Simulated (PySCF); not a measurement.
Gas-phase reaction: CH₂FCF₃ ⇌ 2 CHF₂

Energies from PySCF (xtb for GFN2), thermal terms from the rigid-rotor harmonic-oscillator model, ideal gas at 1 bar. † marks an energy on the PBE0/def2-TZVP geometry and frequencies; other levels use their own. CCSD(T) freezes the core. 6-31G* has spherical d functions here. Open shells (unrestricted): CHF₂ (multiplicity 2); the rest are closed-shell singlets. GFN2 has no spin-polarisation term. CHF₂: computed as isolated molecules; such fragments, hydroxides, amides, oligomers or adducts are transient or little studied in the gas. CCSD(T) isn't extrapolated to the basis-set limit; its ΔH°(298 K) is 420.2 kJ in def2-SVP and 416.5 kJ in def2-TZVPP. The harmonic model lacks anharmonicity and excited electronic states, which grow with temperature; levels with a mode under 35 cm⁻¹ are left out. Internal rotation in CH₂FCF₃ is treated as a harmonic vibration of one conformer, which makes the entropy rough.

ΔH° and ΔS° at 298 K: CCSD(T)/def2-SVP† 420 kJ, 196 J/K; CCSD(T)/def2-TZVPP† 416 kJ, 196 J/K; GFN2-xTB 468 kJ, 191 J/K; HF/6-31G* 333 kJ, 198 J/K; HF/def2-TZVP† 307 kJ, 196 J/K.

Task: With the heat capacities included, give log10 K (1 bar) at 600, 1000, 1400, 1800, 2000 K from CCSD(T)/def2-SVP†, CCSD(T)/def2-TZVPP†, GFN2-xTB, HF/6-31G*, HF/def2-TZVP†.

Result: 
```
T (K)  CCSD(T)/def2-SVP†  CCSD(T)/def2-TZVPP†  GFN2-xTB  HF/6-31G*  HF/def2-TZVP†
-----  -----------------  -------------------  --------  ---------  -------------
600                -26.4                -26.1     -30.8      -18.7          -16.5
1000               -11.9                -11.7     -14.6       -7.2           -5.9
1400                -5.7                 -5.6      -7.8       -2.3           -1.5
1800                -2.4                 -2.3      -4.0        0.3            0.9
2000                -1.2                 -1.1      -2.7        1.3            1.8
```
